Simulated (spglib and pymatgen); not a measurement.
```
CELL_PARAMETERS angstrom
      0.00000     3.28168     3.28168
      3.28168     0.00000     3.28168
      3.28168     3.28168     0.00000
ATOMIC_POSITIONS crystal
  Pr 0.50000 0.50000 0.50000
  Bi 0.00000 0.00000 0.00000
```

Task: Compute the reciprocal basis b1, b2, b3 (a_i·b_j = 2π δ_ij).

Result: rows in 1/Å:
```
-0.9573   0.9573   0.9573
 0.9573  -0.9573   0.9573
 0.9573   0.9573  -0.9573
```

Zone volume 3.509 Å⁻³.

Task: How many irreducible k-points remain of a Γ-centred 12×12×12 mesh, with time reversal?

Result: 72 of 1728.

Task: Give a standard band path and its points in this reciprocal basis.

Result: One answer among several that fit: the path of Hinuma et al. (seekpath, lattice type cF2): Γ–X, X–U, K–Γ, Γ–L, L–W, W–X.

```json
[
 {"point": "Γ", "k1": "0.0000", "k2": "0.0000", "k3": "0.0000"},
 {"point": "X", "k1": "0.5000", "k2": "0.0000", "k3": "0.5000"},
 {"point": "U", "k1": "0.6250", "k2": "0.2500", "k3": "0.6250"},
 {"point": "K", "k1": "0.3750", "k2": "0.3750", "k3": "0.7500"},
 {"point": "L", "k1": "0.5000", "k2": "0.5000", "k3": "0.5000"},
 {"point": "W", "k1": "0.5000", "k2": "0.2500", "k3": "0.7500"}
]
```

The structure is the DFT-relaxed one (GGA, GGA+U or r2SCAN) of Materials Project entry mp-23171. (spglib and pymatgen; tolerance 0.01 Å.)
